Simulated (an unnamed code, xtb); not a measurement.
One start, two levels: Bi(CH3)3, start shape: trigonal planar.

```xyz
13

Bi     0.0000     0.0000     0.0000
C     -0.1183     1.6489    -1.5135
H      0.1800     2.5897    -1.0508
H      0.5487     1.4268    -2.3465
H     -1.1412     1.7334    -1.8804
C     -1.7841    -0.4900     1.2652
H     -2.3912    -1.2426     0.7621
H     -1.4518    -0.8766     2.2286
H     -2.3781     0.4105     1.4209
C      1.9024    -1.1589     0.2484
H      1.8937    -2.0201    -0.4198
H      2.7518    -0.5202     0.0060
H      1.9882    -1.5008     1.2798
```
Charge 0, spin multiplicity 1.

With GFN2-xTB (xtb) the first stationary point (first-order saddle, 66i cm⁻¹; Cs, pyramidal, angles summing to 276°, probably held by the symmetry of the start) lies 91.3 kcal/mol below the start; after following the imaginary mode down by a further 0.24 kcal/mol, the intended bonds are there, in a shape that is pyramidal, angles summing to 276°; point group C3v.

Question: What does B3LYP (VWN5)-D3(BJ)/def2-TZVP with def2 ECPs, restricted in the unnamed code give from the same start?

Answer: The same connectivity: the first stationary point (first-order saddle, 100i cm⁻¹; Cs, pyramidal, angles summing to 279°, probably held by the symmetry of the start) lies 68.4 kcal/mol below the start; after following the imaginary mode down by a further 0.58 kcal/mol, the intended bonds are there, in a shape that is pyramidal, angles summing to 279°; point group C3v.
Distances (Å): Bi1–C2 2.280, Bi1–C6 2.280, Bi1–C10 2.280, C2–H3 1.089, C2–H4 1.089, C2–H5 1.089, C6–H7 1.089, C6–H8 1.089, C6–H9 1.089, C10–H11 1.089, C10–H12 1.089, C10–H13 1.089; angles (°): C2–Bi1–C6 92.9, C2–Bi1–C10 92.9, C6–Bi1–C10 92.9, Bi1–C2–H3 109.3, Bi1–C2–H4 108.8, Bi1–C2–H5 109.3, H3–C2–H4 110.0, H3–C2–H5 109.6, H4–C2–H5 109.9, Bi1–C6–H7 108.8, Bi1–C6–H8 109.3, Bi1–C6–H9 109.3, H7–C6–H8 110.0, H7–C6–H9 110.0 (the first ones only). Spin–orbit coupling is left out, which matters for heavy atoms. Bonds are judged by distance (1.2 times the sum of covalent radii, 1.32 for bridging hydrogen, 1.5 where pieces are held stiffly; atoms across a flat four-ring of two O, N, S or halogen bridges, and doubly bridged s-block atoms, are not joined).
